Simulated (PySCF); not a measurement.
Gas-phase reaction: CH2NH + HNC + 2 CH = 2 CH3CN

Energies from PySCF (xtb for GFN2), thermal terms from the rigid-rotor harmonic-oscillator model, ideal gas at 1 bar. † marks an energy on the PBE0/def2-TZVP geometry and frequencies; other levels use their own. 6-31G* has spherical d functions here. Open shells (unrestricted): CH (multiplicity 2, electronic degeneracy 4); the rest are closed-shell singlets. GFN2 has no spin-polarisation term. Spin-orbit splitting is ignored; it lowers the true energy and changes the entropy of CH. B3LYP is the form with VWN-RPA correlation. CH2NH: computed as isolated molecules; such fragments, hydroxides, amides, oligomers or adducts are transient or little studied in the gas. The harmonic model lacks anharmonicity and excited electronic states, which grow with temperature; levels with a mode under 35 cm⁻¹ are left out. Warning, spin contamination: CH (BLYP/def2-TZVP†, M06-2X/def2-TZVP†, PBE/def2-SVP, PBE0/def2-QZVP†, PBE0/def2-TZVP, r2SCAN/def2-TZVP†, LDA/def2-TZVP†, ωB97M-V/def2-TZVP†, ωB97X-V/def2-TZVP†).

```csv
level,"ΔE electronic, kJ","ΔH°(298 K), kJ","ΔS°(298 K), J/K","ΔG°(600 K), kJ"
B3LYP/6-31G*,-1389,-1343,-314,-1152
BLYP/def2-TZVP†,-1340,-1296,-313,-1105
GFN2-xTB,-1595,-1550,-311,-1361
M06-2X/def2-TZVP†,-1379,-1334,-313,-1143
PBE/def2-SVP,-1449,-1407,-311,-1217
PBE0/def2-QZVP†,-1395,-1350,-313,-1159
PBE0/def2-TZVP,-1399,-1355,-313,-1164
r2SCAN/def2-TZVP†,-1391,-1347,-313,-1156
LDA/def2-TZVP†,-1580,-1536,-313,-1345
ωB97M-V/def2-TZVP†,-1364,-1320,-313,-1129
ωB97X-V/def2-TZVP†,-1369,-1325,-313,-1134
```
ΔH° is lowest at GFN2-xTB and highest at BLYP/def2-TZVP†. No reference value is set beside these.
